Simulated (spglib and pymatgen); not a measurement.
```cif
data_Pm6Sm2
_chemical_formula_sum 'Pm6 Sm2'
_space_group_name_H-M_alt 'P63/mmc'
_space_group_IT_number 194
_space_group_name_Hall '-P 6c 2c'
_cell_length_a 7.43877
_cell_length_b 7.43877
_cell_length_c 5.82507
_cell_angle_alpha 90.000
_cell_angle_beta 90.000
_cell_angle_gamma 120.000
loop_
_atom_site_label
_atom_site_type_symbol
_atom_site_symmetry_multiplicity
_atom_site_Wyckoff_symbol
_atom_site_fract_x
_atom_site_fract_y
_atom_site_fract_z
_atom_site_occupancy
Pm1 Pm 6 h 0.16670 0.33339 0.25000 1
Sm1 Sm 2 d 0.66667 0.33333 0.25000 1
```

**Question.** Describe the stacking of atomic layers parallel to (100) and the surface mesh of an ideal cut.

**Answer.** Surface mesh 5.825 Å × 7.439 Å, angle 90.0°, area 43.33 Å². The stacking repeats (up to a lateral shift) every 6.442 Å. Layers (atoms within 0.1 Å grouped), per mesh:

| layer | height (Å) | atoms | gap to next (Å) |
|---|---|---|---|
| 1 | 0.00 | Pm2 | 1.07 |
| 2 | 1.07 | Sm Pm | 2.15 |
| 3 | 3.22 | Pm Sm | 1.07 |
| 4 | 4.29 | Pm2 | 2.15 |

Structure: Materials Project mp-1186541, relaxed with DFT. Analysis: spglib and pymatgen, 0.01 Å.
